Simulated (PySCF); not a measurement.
Gas-phase reaction: AlCl3 + H → AlHCl2 + Cl

Energies from PySCF (xtb for GFN2), thermal terms from the rigid-rotor harmonic-oscillator model, ideal gas at 1 bar. † marks an energy on the PBE0/def2-TZVP geometry and frequencies; other levels use their own. CCSD(T) freezes the core. 6-31G* has spherical d functions here. Open shells (unrestricted): H (multiplicity 2), Cl (multiplicity 2); the rest are closed-shell singlets. GFN2 has no spin-polarisation term. Spin-orbit splitting is ignored; it lowers the true energy and changes the entropy of Cl. B3LYP is the form with VWN-RPA correlation. AlHCl2: computed as isolated molecules; such fragments, hydroxides, amides, oligomers or adducts are transient or little studied in the gas. CCSD(T) isn't extrapolated to the basis-set limit.

| level | ΔH°(298 K), kJ |
|---|---|
| B3LYP/def2-TZVP† | ? |
| CCSD(T)/def2-SVP† | 116 |
| CCSD(T)/def2-TZVPP† | 125 |
| GFN2-xTB | ? |
| HF/6-31G* | 96 |

### Question
Some entries are withheld; supply them.

### Answer

- B3LYP/def2-TZVP†, ΔH°(298 K), kJ: 113
- GFN2-xTB, ΔH°(298 K), kJ: 41
